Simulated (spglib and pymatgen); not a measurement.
Space group Cm (No. 8); a = 9.4478 Å, b = 14.3286 Å, c = 6.4019 Å, α = γ = 90.00°, β = 105.77°

```json
[
 {"atom": "Cs", "site": "2a", "symmetry": "m", "x": "0.0975", "y": "0.0000", "z": "0.5241"},
 {"atom": "Ti", "site": "4b", "symmetry": "1", "x": "0.3673", "y": "0.1234", "z": "0.1818"},
 {"atom": "Ti", "site": "2a", "symmetry": "m", "x": "0.7654", "y": "0.0000", "z": "0.8431"},
 {"atom": "P", "site": "4b", "symmetry": "1", "x": "0.0000", "y": "0.1849", "z": "0.9997"},
 {"atom": "P", "site": "2a", "symmetry": "m", "x": "0.1699", "y": "0.5000", "z": "0.3027"},
 {"atom": "P", "site": "4b", "symmetry": "1", "x": "0.4637", "y": "0.1466", "z": "0.7302"},
 {"atom": "O", "site": "4b", "symmetry": "1", "x": "0.0741", "y": "0.4109", "z": "0.2620"},
 {"atom": "O", "site": "4b", "symmetry": "1", "x": "0.3799", "y": "0.1451", "z": "0.4904"},
 {"atom": "O", "site": "4b", "symmetry": "1", "x": "0.3628", "y": "0.1126", "z": "0.8655"},
 {"atom": "O", "site": "4b", "symmetry": "1", "x": "0.4256", "y": "0.2596", "z": "0.1415"},
 {"atom": "O", "site": "4b", "symmetry": "1", "x": "0.1600", "y": "0.1622", "z": "0.1125"},
 {"atom": "O", "site": "2a", "symmetry": "m", "x": "0.2728", "y": "0.5000", "z": "0.1516"},
 {"atom": "O", "site": "4b", "symmetry": "1", "x": "0.1107", "y": "0.4046", "z": "0.7795"},
 {"atom": "O", "site": "2a", "symmetry": "m", "x": "0.2699", "y": "0.5000", "z": "0.5386"},
 {"atom": "O", "site": "2a", "symmetry": "m", "x": "0.3165", "y": "0.0000", "z": "0.1862"},
 {"atom": "O", "site": "4b", "symmetry": "1", "x": "0.0019", "y": "0.2452", "z": "0.7863"},
 {"atom": "O", "site": "4b", "symmetry": "1", "x": "0.4183", "y": "0.4044", "z": "0.9041"}
]
```

Primitive lattice vectors (Å):
```
 4.7239  -7.1643   0.0000
 4.7239   7.1643   0.0000
-1.7403   0.0000   6.1608
```

Q: Give the reciprocal lattice vectors (with 2π) and the volume of the Brillouin zone.

A: rows in 1/Å:
```
 0.6650  -0.4385   0.1879
 0.6650   0.4385   0.1879
 0.0000   0.0000   1.0199
```

Zone volume 0.5948 Å⁻³.

Q: Reduce the Γ-centred 4×4×4 Monkhorst–Pack mesh by symmetry and time reversal: how many points are left?

A: 24 of 64.

The structure is the DFT-relaxed one (GGA, GGA+U or r2SCAN) of Materials Project entry mp-561121. By spglib and pymatgen, symprec 0.01 Å.
